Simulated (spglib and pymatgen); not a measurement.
## Y$_{6}$CoBi$_{2}$: one structure

```yaml
crystal:
  lattice:
    - [8.42135, 0.00000, 0.00000]
    - [-4.21067, 7.29310, 0.00000]
    - [0.00000, 0.00000, 4.11703]
  atoms:
    - { symbol: Y, position: [0.23210, 0.00000, 0.00000] }
    - { symbol: Y, position: [0.76790, 0.76790, 0.00000] }
    - { symbol: Y, position: [0.00000, 0.23210, 0.00000] }
    - { symbol: Y, position: [0.00000, 0.60517, 0.50000] }
    - { symbol: Y, position: [0.60517, 0.00000, 0.50000] }
    - { symbol: Y, position: [0.39483, 0.39483, 0.50000] }
    - { symbol: Co, position: [0.00000, 0.00000, 0.50000] }
    - { symbol: Bi, position: [0.33333, 0.66667, 0.00000] }
    - { symbol: Bi, position: [0.66667, 0.33333, 0.00000] }
```

Task: Give the reciprocal lattice vectors (with 2π) and the volume of the Brillouin zone.

Result: rows in 1/Å:
```
0.7461  0.4308  0.0000
0.0000  0.8615  0.0000
0.0000  0.0000  1.5261
```

Zone volume 0.9810 Å⁻³.

Task: Reduce the Γ-centred 6×6×8 Monkhorst–Pack mesh by symmetry and time reversal: how many points are left?

Result: 35 of 288.

Task: Which high-symmetry points and path would a band plot use?

Result: Several could match; the one computed here: the path of Hinuma et al. (seekpath, lattice type hP2): Γ–M, M–K, K–Γ, Γ–A, A–L, L–H, H–A, L–M, H–K.

```tsv
point	k1	k2	k3
Γ	0.0000	0.0000	0.0000
M	0.5000	0.0000	0.0000
K	0.3333	0.3333	0.0000
A	0.0000	0.0000	0.5000
L	0.5000	0.0000	0.5000
H	0.3333	0.3333	0.5000
```

Coordinates from mp-30921 of the Materials Project (computed, not measured). Worked out with spglib and pymatgen to 0.01 Å.
